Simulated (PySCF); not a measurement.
Gas-phase reaction: 4 CH3SiH2 + 2 H3SiCCH = 6 CH3SiH + C2H4

Method: PySCF energies (xtb for GFN2) plus ideal-gas RRHO corrections (1 bar). † marks an energy on the PBE0/def2-TZVP geometry and frequencies; other levels use their own. MP2 and CCSD(T) freeze the core. 6-31G* has spherical d functions here. Open shells (unrestricted): CH3SiH2 (multiplicity 2); the rest are closed-shell singlets. GFN2 has no spin-polarisation term. B3LYP is the form with VWN-RPA correlation. CH3SiH2, CH3SiH: computed as isolated molecules; such fragments, hydroxides, amides, oligomers or adducts are transient or little studied in the gas. MP2 isn't extrapolated to the basis-set limit; its ΔH°(298 K) is 352.6 kJ in def2-SVP and 357.4 kJ in def2-TZVPP. CCSD(T) isn't extrapolated to the basis-set limit; its ΔH°(298 K) is 250.4 kJ in def2-SVP and 263.6 kJ in def2-TZVPP. The harmonic model lacks anharmonicity and excited electronic states, which grow with temperature; levels with a mode under 35 cm⁻¹ are left out. Internal rotation in CH3SiH2, CH3SiH is treated as a harmonic vibration of one conformer, which makes the entropy rough.

```tsv
level	ΔE electronic, kJ	ΔH°(298 K), kJ	ΔS°(298 K), J/K	ΔG°(600 K), kJ
B3LYP/6-31G*	197	228	167	130
B3LYP/def2-TZVP†	235	265	178	161
CCSD(T)/def2-SVP†	220	250	178	146
CCSD(T)/def2-TZVPP†	234	264	178	159
GFN2-xTB	144	184	140	105
HF/6-31G*	331	363	167	265
HF/def2-TZVP†	401	431	178	327
MP2/def2-SVP†	322	353	178	248
PBE0/def2-TZVP	267	297	178	193
ωB97M-V/def2-TZVP†	180	210	178	105
ωB97X-V/def2-TZVP†	254	284	178	179
```
ΔH° is lowest at GFN2-xTB and highest at HF/def2-TZVP†. No reference value is set beside these.
